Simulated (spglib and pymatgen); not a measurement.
```
CELL_PARAMETERS angstrom
      9.76887     0.00000     0.00000
     -4.88444     8.46009     0.00000
      0.00000     0.00000     5.67963
ATOMIC_POSITIONS crystal
  Er 0.35766 0.22650 0.24454
  Er 0.13116 0.35766 0.74454
  Er 0.77350 0.13116 0.24454
  Er 0.64234 0.77350 0.74454
  Er 0.86884 0.64234 0.24454
  Er 0.22650 0.86884 0.74454
  Si 0.33333 0.66667 0.33365
  Si 0.66667 0.33333 0.83365
  Cu 0.00000 0.00000 0.69263
  Cu 0.00000 0.00000 0.19263
  S  0.52346 0.10489 0.98398
  S  0.41857 0.52346 0.48398
  S  0.89511 0.41857 0.98398
  S  0.47654 0.89511 0.48398
  S  0.58143 0.47654 0.98398
  S  0.10489 0.58143 0.48398
  S  0.16151 0.90254 0.21030
  S  0.25897 0.16151 0.71030
  S  0.09746 0.25897 0.21030
  S  0.83849 0.09746 0.71030
  S  0.74103 0.83849 0.21030
  S  0.90254 0.74103 0.71030
  S  0.33333 0.66667 0.96383
  S  0.66667 0.33333 0.46383
```

Problem. Compute the reciprocal basis b1, b2, b3 (a_i·b_j = 2π δ_ij).

Solution. rows in 1/Å:
```
0.6432  0.3713  0.0000
0.0000  0.7427  0.0000
0.0000  0.0000  1.1063
```

Zone volume 0.5284 Å⁻³.

Problem. How many irreducible k-points remain of a Γ-centred 5×5×8 mesh, with time reversal?

Solution. 25 of 200.

The structure is the DFT-relaxed one (GGA, GGA+U or r2SCAN) of Materials Project entry mp-558980. Analysis: spglib and pymatgen, 0.01 Å.
